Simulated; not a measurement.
System: AlF, net charge 0, triplet state. This is an excited triplet: at this geometry the singlet lies 3.28 eV lower at CCSD(T)/CBS(aug-cc-pV(T+d)Z,aug-cc-pV(Q+d)Z). 
Structure (B3LYP-D3(BJ)/def2-TZVP minimum search):
```
Al
F 1 1.6659
```
Charge 0, spin multiplicity 3.

Basis-set convergence of Hartree-Fock and CCSD(T) correlation energies (hartree) with the program. Valence correlation only, unless marked. Open shells are spin-unrestricted. Spin-orbit coupling is left out. Non-relativistic.

```
basis            functions       E(HF)  E(corr, CCSD(T))
---------------  ---------  ----------  ----------------
aug-cc-pV(D+d)Z         55  -341.35619          -0.24256
aug-cc-pV(T+d)Z        101  -341.38941          -0.30355
aug-cc-pV(Q+d)Z        169  -341.39983          -0.32520
```

Extrapolating the two largest sets (X = 3 and 4) as X^-3: E(corr) = (64·(-0.32520) - 27·(-0.30355))/37 = -0.3410 Eh, an estimate of the basis-set limit. The largest set recovers 95.4 % of it, the smallest 71.1 %.
